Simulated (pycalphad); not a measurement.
CALPHAD calculation (pycalphad, COST 507 light-alloy database (1999)), 1 atm. The database dates from 1999; later assessments differ in places, in temperatures and in the compounds included. Phase fractions are per mole of atoms.

Task: Give the equilibrium state of Y-39.06Mg (wt.%) at 497 °C.

Result: 
```
T = 770.00 K, P = 101325 Pa, N = 1 mol of atoms
G = -45178 J/mol, H = 1176 J/mol, S = 60.20 J/(mol K)  (SER reference)
chemical potentials (J/mol): Y -71070, Mg -34134
phase             fraction       x(Y)      x(Mg)
MG2Y                0.7945     0.3333     0.6667
MG24Y5              0.2055     0.1663     0.8337
```

Task: Give the equilibrium state of Y-39.06Mg (wt.%) at 777 °C.

Result: 
```
T = 1050.00 K, P = 101325 Pa, N = 1 mol of atoms
G = -63990 J/mol, H = 16384 J/mol, S = 76.55 J/(mol K)  (SER reference)
chemical potentials (J/mol): Y -79945, Mg -57185
phase             fraction       x(Y)      x(Mg)
MG2Y                0.5203     0.3333     0.6667
LIQUID              0.4797     0.2618     0.7382
```

Database names, with the compositions (at.%) that they take in these runs: MG2Y: Mg 67 Y 33; MG24Y5: Mg 83 Y 16.
